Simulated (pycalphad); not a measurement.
Source of the numbers: pycalphad with the COST 507 light-alloy database (1999); pressure 1 atm. The database dates from 1999; later assessments differ in places, in temperatures and in the compounds included. Kinetics are ignored, which matters at the lower temperatures.

Molar enthalpy of Cr-1.778Al (wt.%) in equilibrium (SER reference):

```csv
T (K),H (kJ/mol),phases
2350,99.51,liquid
2275,95.81,liquid
2200,92.10,liquid
2125,66.39,bcc
2050,62.14,bcc
1900,54.16,bcc
1750,46.84,bcc
1600,40.10,bcc
1450,33.91,bcc
1300,28.19,bcc
1150,22.90,bcc
1000,17.97,bcc
850,13.36,bcc
700,9.03,bcc
550,4.93,bcc
```

Cooling from 2200 K to 2125 K, across the freezing range, releases 25.7 kJ/mol, or 503 J/g. The slope is 49 J/(mol K) in the liquid and 57 J/(mol K) just below the solidus, where it includes any heat of precipitation. Liquidus 2181 K, solidus 2181 K. Changes were sought between steps of 75 K, so a narrower field can be missed.
